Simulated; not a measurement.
The gradient vanishes at this geometry of C4B.

```xyz
5

C      1.5441     0.0688     0.0000
B      0.1249     0.4028     0.0000
C     -1.2343     0.9302     0.0000
C     -1.4777    -0.3102     0.0000
C      1.0431    -1.0917     0.0000
```
Charge 0, spin multiplicity 2.

### Question
Is this stationary point a minimum or a saddle point for PBE0-D3(BJ)/def2-TZVP, unrestricted? Give the evidence from the Hessian.

### Answer
Minimum. Harmonic wavenumbers (cm⁻¹): 112, 113, 328, 390, 416, 853, 1218, 1809, 1816. The finite-difference Hessian keeps the D3 coordination weights fixed. Another start of this set ends 94.3 kJ/mol lower at this level (a linear chain B–C–C–C–C; C∞v). At this point <S²> = 0.76. The multiplicity was held at 2; other spin states were not compared, and one may lie lower.
